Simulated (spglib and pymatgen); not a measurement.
Simulated powder pattern, Cu Kα1, λ = 1.54056 Å (kinematic, ideal powder, no thermal factors, no anomalous dispersion; the 14 strongest lines at most, above 1 %, up to 2θ = 90°):

```json
[
 {"2θ (°)": "11.81", "I/Imax (%)": "28"},
 {"2θ (°)": "16.60", "I/Imax (%)": "9.0"},
 {"2θ (°)": "18.99", "I/Imax (%)": "16"},
 {"2θ (°)": "24.31", "I/Imax (%)": "100"},
 {"2θ (°)": "27.86", "I/Imax (%)": "47"},
 {"2θ (°)": "29.58", "I/Imax (%)": "11"},
 {"2θ (°)": "31.80", "I/Imax (%)": "33"},
 {"2θ (°)": "35.17", "I/Imax (%)": "10"},
 {"2θ (°)": "35.96", "I/Imax (%)": "12"},
 {"2θ (°)": "45.03", "I/Imax (%)": "9.4"},
 {"2θ (°)": "49.82", "I/Imax (%)": "9.0"},
 {"2θ (°)": "51.18", "I/Imax (%)": "17"},
 {"2θ (°)": "53.73", "I/Imax (%)": "11"},
 {"2θ (°)": "57.57", "I/Imax (%)": "14"}
]
```

Which structure gives this pattern?
A. KNb4AsO13, Cmc2₁ (No. 36), a = 10.6736 Å, b = 10.5018 Å, c = 10.1974 Å, α = β = γ = 90.00°
B. KEuNb2O6, Fm-3m (No. 225), a = b = c = 8.0872 Å, α = β = γ = 90.00°
C. K2Mn3(AsO4)3, C2/c (No. 15), a = 12.3568 Å, b = 13.0348 Å, c = 6.9974 Å, α = γ = 90.00°, β = 113.54°
D. K2TaNbO6, P4/mmm (No. 123), a = b = 4.0515 Å, c = 8.0999 Å, α = β = γ = 90.00°

A, KNb4AsO13, Cmc2₁ (No. 36), a = 10.6736 Å, b = 10.5018 Å, c = 10.1974 Å, α = β = γ = 90.00°

Other candidates: K2Mn3(AsO4)3, DFT-relaxed, Materials Project mp-1195778; KEuNb2O6, DFT-relaxed, Materials Project mp-1523183; K2TaNbO6, DFT-relaxed, Materials Project mp-1207110.

Structure: Materials Project mp-1223401, relaxed with DFT. Analysis: spglib and pymatgen, 0.01 Å.
